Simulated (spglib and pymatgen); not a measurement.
Space group P4/nmm, origin choice 1 (No. 129); a = 7.885 Å, b = 7.885 Å, c = 5.573 Å, α = 90.00°, β = 90.00°, γ = 90.00°

| atom | site | symmetry | x | y | z |
|---|---|---|---|---|---|
| Nd | 2a | -4m2 | 0.0000 | 0.0000 | 0.0000 |
| Nd | 2c | 4mm | 0.5000 | 0.0000 | 0.0537 |
| Nd | 4e | ..2/m | 0.2500 | 0.2500 | 0.5000 |
| H | 8i | .m. | 0.0000 | 0.2704 | 0.2474 |
| O | 8i | .m. | 0.2353 | 0.0000 | 0.2562 |

### Question
Describe the stacking of atomic layers parallel to (110) and the surface mesh of an ideal cut.

### Answer
Surface mesh 5.573 Å × 11.151 Å, angle 90.0°, area 62.15 Å². The stacking repeats (up to a lateral shift) every 5.576 Å. Layers (atoms within 0.1 Å grouped), per mesh:

```csv
layer,height (Å),atoms,gap to next (Å)
1,0.00,O4,0.20
2,0.20,H4,1.28
3,1.48,Nd4,1.28
4,2.76,H4,0.20
5,2.95,O4,1.31
6,4.26,Nd4,1.31
```

The structure is the DFT-relaxed one (GGA, GGA+U or r2SCAN) of Materials Project entry mp-1190994. Worked out with spglib and pymatgen to 0.01 Å.
